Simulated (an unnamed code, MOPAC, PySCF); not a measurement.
Reaction (SMILES): CCC=O + 4 [H][H] (H2) → 3 C (CH4) + O (H2O)

Quantity: energy of full hydrogenation (enthalpy at 298 K), in kcal/mol. Set-up: no spin-orbit coupling; 6-311+G** with 5d; valence correlation only; non-relativistic; six Cartesian d functions in 6-31G* and its kin unless marked 5d; no dispersion term unless named. CBS(X,Y): correlation extrapolated as X^-3; Hartree-Fock from the larger set. The bracket is a focal-point correction in the basis named. Ab initio and DFT rows: single points at B3LYP-D3(BJ) geometries (unnamed code), with unscaled harmonic terms from B3LYP/6-31G* (unnamed code) at its own minima. Semi-empirical rows: MOPAC heats of formation at their own minima for 298 K.

Measured values: Active Thermochemical Tables 1.112 (ions: stationary electron), as tabulated in the package chemicals; CRC Handbook, as tabulated in the package chemicals; they hold spin-orbit and core effects, anharmonicity and other conformers. 

Value to compare with, the measured value: -66.9 kcal/mol.

| level | program | energy of full hydrogenation (enthalpy at 298 K) (kcal/mol) | error |
|---|---|---|---|
| MNDO | MOPAC | -52.1 | 14.8 |
| PBE/6-311+G** | unnamed code | -64.6 | 2.3 |
| B3LYP/6-31G* | unnamed code | -56.1 | 10.8 |
| B3LYP/cc-pVDZ | unnamed code | -58.8 | 8.1 |
| PBE0/6-311+G** | unnamed code | -70.4 | -3.5 |
| M06-2X/6-31G* (5d) | PySCF | -56.2 | 10.7 |
| MP2/3-21G | unnamed code | -46.0 | 20.9 |
| PBE/def2-TZVPD | unnamed code | -63.7 | 3.2 |
| wB97M-V/def2-TZVPD | unnamed code | -65.1 | 1.8 |
| B2PLYP-D3(BJ)/def2-TZVPD | unnamed code + dftd3 | -63.1 | 3.8 |
| RI-MP2/CBS(aug-cc-pVTZ,aug-cc-pVQZ)+[CCSD(T)-MP2]/aug-cc-pVTZ | unnamed code | -66.3 | 0.6 |

Among the 7 habitual levels, MP2/3-21G lies farthest from the measured value (20.9 kcal/mol) and PBE/6-311+G** nearest (2.3); 6 of 7 lie above it, and their mean absolute error is 10.2 kcal/mol, the median 10.7. One case shows no general order.

The levels are drawn from those run, B3LYP/6-31G* more often than the rest, none by its result; left out are runs that failed, that the program found above a lower state of the same kind, or whose <S^2> lies over 0.5 above the pure value.
